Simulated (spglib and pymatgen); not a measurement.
Space group P2₁/c (No. 14); a = 9.263 Å, b = 9.583 Å, c = 14.964 Å, α = 90.00°, β = 127.68°, γ = 90.00°

```
atom  site  symmetry       x       y       z
----  ----  --------  ------  ------  ------
Se      4e         1  0.0795  0.9886  0.2617
Se      4e         1  0.0630  0.1563  0.1418
Se      4e         1  0.2194  0.8647  0.0370
Se      4e         1  0.4173  0.6939  0.0533
Se      4e         1  0.3975  0.3093  0.4803
Se      4e         1  0.5157  0.2291  0.1677
Se      4e         1  0.6893  0.0312  0.2706
Se      4e         1  0.0068  0.5967  0.1373
```

Primitive lattice vectors (Å):
```
 9.2633   0.0000   0.0000
 0.0000   9.5829   0.0000
-9.1478   0.0000  11.8428
```

### Question
Give the reciprocal lattice vectors (with 2π) and the volume of the Brillouin zone.

### Answer
rows in 1/Å:
```
0.6783  0.0000  0.5239
0.0000  0.6557  0.0000
0.0000  0.0000  0.5305
```

Zone volume 0.2360 Å⁻³.

### Question
Reduce the Γ-centred 3×3×2 Monkhorst–Pack mesh by symmetry and time reversal: how many points are left?

### Answer
8 of 18.

Coordinates from mp-542461 of the Materials Project (computed, not measured). Analysis: spglib and pymatgen, 0.01 Å.
